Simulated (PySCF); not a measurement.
Gas-phase reaction: AlH(CH3)2 + C3H8 → AlCH3 + 2 C2H6

Energies from PySCF, thermal terms from the rigid-rotor harmonic-oscillator model, ideal gas at 1 bar. † marks an energy on the PBE0/def2-TZVP geometry and frequencies; other levels use their own. MP2 freezes the core. All species are closed-shell singlets. Methyl groups turn as free rotors in AlH(CH3)2. AlH(CH3)2, AlCH3: computed as isolated molecules; such fragments, hydroxides, amides, oligomers or adducts are transient or little studied in the gas. MP2 isn't extrapolated to the basis-set limit; its ΔH°(298 K) is 116.8 kJ in def2-SVP and 124.7 kJ in def2-TZVPP. The harmonic model lacks anharmonicity and excited electronic states, which grow with temperature; levels with a mode under 35 cm⁻¹ are left out. Internal rotation in C3H8, C2H6 is treated as a harmonic vibration of one conformer, which makes the entropy rough.

```json
[
 {"level": "BLYP/def2-TZVP†", "ΔE electronic, kJ": "78", "ΔH°(298 K), kJ": "88", "ΔS°(298 K), J/K": "116", "ΔG°(1800 K), kJ": "-100"},
 {"level": "HF/def2-TZVP†", "ΔE electronic, kJ": "84", "ΔH°(298 K), kJ": "94", "ΔS°(298 K), J/K": "116", "ΔG°(1800 K), kJ": "-94"},
 {"level": "MP2/def2-SVP†", "ΔE electronic, kJ": "107", "ΔH°(298 K), kJ": "117", "ΔS°(298 K), J/K": "116", "ΔG°(1800 K), kJ": "-72"},
 {"level": "MP2/def2-TZVPP†", "ΔE electronic, kJ": "115", "ΔH°(298 K), kJ": "125", "ΔS°(298 K), J/K": "116", "ΔG°(1800 K), kJ": "-64"},
 {"level": "PBE/def2-SVP", "ΔE electronic, kJ": "102", "ΔH°(298 K), kJ": "112", "ΔS°(298 K), J/K": "116", "ΔG°(1800 K), kJ": "-77"},
 {"level": "PBE0/def2-QZVP†", "ΔE electronic, kJ": "105", "ΔH°(298 K), kJ": "115", "ΔS°(298 K), J/K": "116", "ΔG°(1800 K), kJ": "-74"},
 {"level": "PBE0/def2-SVP†", "ΔE electronic, kJ": "107", "ΔH°(298 K), kJ": "117", "ΔS°(298 K), J/K": "116", "ΔG°(1800 K), kJ": "-72"},
 {"level": "r2SCAN/def2-TZVP†", "ΔE electronic, kJ": "121", "ΔH°(298 K), kJ": "131", "ΔS°(298 K), J/K": "116", "ΔG°(1800 K), kJ": "-57"},
 {"level": "ωB97M-V/def2-TZVP†", "ΔE electronic, kJ": "105", "ΔH°(298 K), kJ": "115", "ΔS°(298 K), J/K": "116", "ΔG°(1800 K), kJ": "-74"},
 {"level": "ωB97X-V/def2-TZVP†", "ΔE electronic, kJ": "117", "ΔH°(298 K), kJ": "127", "ΔS°(298 K), J/K": "116", "ΔG°(1800 K), kJ": "-62"}
]
```
ΔH° is lowest at BLYP/def2-TZVP† and highest at r2SCAN/def2-TZVP†. No reference value is set beside these.
